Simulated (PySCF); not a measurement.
Gas-phase reaction: 3 H3SiNH2 + SiF4.NH3 = 6 H + 2 SiH2(NH2)2 + 2 SiF2

Energies from PySCF (xtb for GFN2), thermal terms from the rigid-rotor harmonic-oscillator model, ideal gas at 1 bar. † marks an energy on the PBE0/def2-TZVP geometry and frequencies; other levels use their own. CCSD(T) freezes the core. Open shells (unrestricted): H (multiplicity 2); the rest are closed-shell singlets. GFN2 has no spin-polarisation term. Adducts (SiF4.NH3) have no counterpoise correction, and HF, PBE, BLYP, B3LYP and PBE0 lack dispersion. H3SiNH2, SiF4.NH3, SiH2(NH2)2: computed as isolated molecules; such fragments, hydroxides, amides, oligomers or adducts are transient or little studied in the gas. CCSD(T) isn't extrapolated to the basis-set limit.

BLYP/def2-TZVP† gives ΔH°(298 K) = 1487 kJ.

Task: What do PBE0/def2-TZVP, GFN2-xTB, CCSD(T)/def2-SVP† give?

Result: PBE0/def2-TZVP: 1532 kJ; GFN2-xTB: 1880 kJ; CCSD(T)/def2-SVP†: 1548 kJ. For scale, ΔH°(298 K) is 1487 kJ at this level, 1542 kJ at ωB97M-V/def2-TZVP†, and runs from 1287 to 1880 kJ over the 19 levels computed.
